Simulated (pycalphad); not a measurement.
All values are pycalphad results on the COST 507 light-alloy database (1999) (1 atm), not direct measurements. The data set is of 1999 and partly superseded. Amounts are mole fractions of atoms.

Q: Give the equilibrium state of Cu-81.2Zn (at.%) at 637 °C.

A: liquid, fraction 0.563, with 85.6 Zn at.%; bcc, fraction 0.437, with 75.5 Zn at.%.

Q: Give the equilibrium state of Cu-81.2Zn (at.%) at 577 °C.

A: 
```
T = 850.00 K, P = 101325 Pa, N = 1 mol of atoms
G = -51481 J/mol, H = 10540 J/mol, S = 72.97 J/(mol K)  (SER reference)
chemical potentials (J/mol): Cu -70956, Zn -46972
phase             fraction      x(Cu)      x(Zn)
HCP_A3              0.9317     0.1947     0.8053
LIQUID              0.0683     0.0968     0.9032
```

HCP_A3 is hcp. In Cu-Zn the hcp model also describes the ε phase near CuZn₄.
